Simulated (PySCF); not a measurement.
Gas-phase reaction: 3 CH3SiH2 + 2 Si(CH3)4 = 2 CH3SiH3 + 3 (CH3)3Si

Energies from PySCF (xtb for GFN2), thermal terms from the rigid-rotor harmonic-oscillator model, ideal gas at 1 bar. † marks an energy on the PBE0/def2-TZVP geometry and frequencies; other levels use their own. MP2 and CCSD(T) freeze the core. 6-31G* has spherical d functions here. Open shells (unrestricted): CH3SiH2 (multiplicity 2), (CH3)3Si (multiplicity 2); the rest are closed-shell singlets. GFN2 has no spin-polarisation term. B3LYP is the form with VWN-RPA correlation. CH3SiH2, (CH3)3Si: computed as isolated molecules; such fragments, hydroxides, amides, oligomers or adducts are transient or little studied in the gas. MP2 isn't extrapolated to the basis-set limit; its ΔH°(298 K) is 34.6 kJ in def2-SVP and 29.3 kJ in def2-TZVPP. CCSD(T) isn't extrapolated to the basis-set limit. The harmonic model lacks anharmonicity and excited electronic states, which grow with temperature; levels with a mode under 35 cm⁻¹ are left out. Internal rotation in CH3SiH2, Si(CH3)4, CH3SiH3, (CH3)3Si is treated as a harmonic vibration of one conformer, which makes the entropy rough.

```tsv
level	ΔE electronic, kJ	ΔH°(298 K), kJ	ΔS°(298 K), J/K	ΔG°(800 K), kJ
B3LYP/6-31G*	13	19	8	14
B3LYP/def2-TZVP†	11	16	6	13
BLYP/def2-TZVP†	6	11	6	8
CCSD(T)/def2-SVP†	28	33	6	31
GFN2-xTB	-19	-17	-5	-10
HF/def2-TZVP†	17	22	6	20
MP2/def2-TZVPP†	24	29	6	27
PBE/def2-TZVP†	9	14	6	11
PBE0/def2-TZVP	14	19	6	16
r2SCAN/def2-TZVP†	18	23	6	20
```
ΔH° is lowest at GFN2-xTB and highest at CCSD(T)/def2-SVP†. No reference value is set beside these.
